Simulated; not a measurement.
Worked example: self-consistent single point of LaN (P1, 4 atoms in the cell) in the unnamed code.

Method: HSE06, default PAW files made with PBE (plane waves; the unnamed code).

```
LaN
1.0
    4.45848     0.00000     0.00000
    0.00000     4.45848     0.00000
    0.00000     0.00000     3.75611
La N
2 2
Direct
  0.50348   0.99226   0.26510
  0.99981   0.50084   0.73299
  0.49654   0.51014   0.00756
  0.00017   0.99677   0.99435
```

Reference input (self-consistent single point, DFT, HSE06, plane waves, default PAW files made with PBE): basis.ecutwfc = 420 eV; kpoints.mp_grid.grid = 4 4 5; hamiltonian.xc = hse06; hamiltonian.pseudopotentials = {kind: paw} (the program's default PAW files); scf.occupations.method = gaussian; scf.occupations.width = 0.01 eV. This run's input differs from it in these lines:

Input for the unnamed code:
```diff
@@ -12,3 +12,3 @@
 basis:
-  ecutwfc: 420.0 eV
+  ecutwfc: 485.0 eV
 kpoints:
```

The program printed (abridged):

```
   [... inner SCF lines left out ...]
SCF 1 stopped early in 4 iterations: F = -13272.876797 eV  dr2 = 1.75e-4
Functional: x = pbe(κ = 0.804, μ = 0.2195149727645171) + 0.25 (exact − pbe) at short range (hse, ω = 0.20786987370883472 Å⁻¹), c = pbe(β = 0.06672455060314922); HSE06 as pw.x's `hse` composes it (authors' and Libxc's form: `xc: wpbeh`)
Exchange kernel: α = 0.2500, screened, ω = 0.2079 Å⁻¹, Wigner–Seitz truncation, v(0) = 1042.6008 eV·Å³, q-mesh 4×4×5, nearest image of the exchange supercell L = 17.83 Å, pair-density grid 24×24×20, without the augmentation charges, whose exchange [...]
SCF 2 stopped early in 8 iterations: F = -13281.543024 eV  dr2 = 1.20e-6
hybrid outer 1: dexx = +3.366e-2 eV, tail = 1.07e-4 eV
Exchange kernel: α = 0.2500, screened, ω = 0.2079 Å⁻¹, Wigner–Seitz truncation, v(0) = 1042.6008 eV·Å³, q-mesh 4×4×5, nearest image of the exchange supercell L = 17.83 Å, pair-density grid 24×24×20, without the augmentation charges, whose exchange [...]
SCF 3 converged in 9 iterations: F = -13281.541385 eV  dr2 = 9.28e-10
hybrid outer 2: dexx = +2.720e-6 eV, tail = 2.76e-8 eV, Δε = 6.17e-3 eV (about 1.41e-4 eV left of the loop's levels), ΔF = 4.55e-3 eV/Å (tail 9.10e-4)
hybrid SCF converged: 2 outer / 17 inner (+4 warm-up), last move |dexx| = 2.72e-6 eV, tail = 2.76e-8 eV
Stability not checked (fock_operator)
Free energy (F): -13281.541385 eV
Frozen-core exchange: fock
Internal energy: -13281.541385 eV  (E = F + TS)
E sigma→0 (E₀):  -13281.541385 eV
Fermi energy:    12.589288 eV
--- Forces (eV/Å), atoms counted from 1 ---
  atom   1  La    -0.14190689     0.27284374    -0.34330027
  atom   2  La     0.07258046    -0.07735058     0.46080061
  atom   3  N      0.12265410    -0.34615112    -0.12332625
  atom   4  N     -0.05330975     0.15062435     0.00583854
--- Stress (GPa, compression-positive) ---
       -3.482843      -0.045363      -0.184949
       -0.045363      -1.832048       0.588564
       -0.184949       0.588564      -2.823033
  P = ⅓ Tr σ = -2.7126 GPa (-27.126 kbar)
  The stress holds the Pulay correction. Without it, at fixed plane waves, as pw.x and ABINIT print it: P = -2.7255 GPa
```

The run converged, with 21 iterations in all over 3 SCF loops. Against the reference run the free energy drops by 1.5 meV/atom, the pressure moves little (-2.72 to -2.71 GPa), the largest force stays at 0.473 eV/Å and the gap on the mesh stays at 2.431 eV.

The starting cell comes from a database of computed structures (which also holds hypothetical and non-ambient phases and stackings), without a prior relaxation at this level. Its atoms were displaced at random from the sites of space group no. 129. The unnamed code's pressure includes its estimate of the finite-basis (Pulay) stress.

Cost on one core of a shared machine: roughly 5 min.
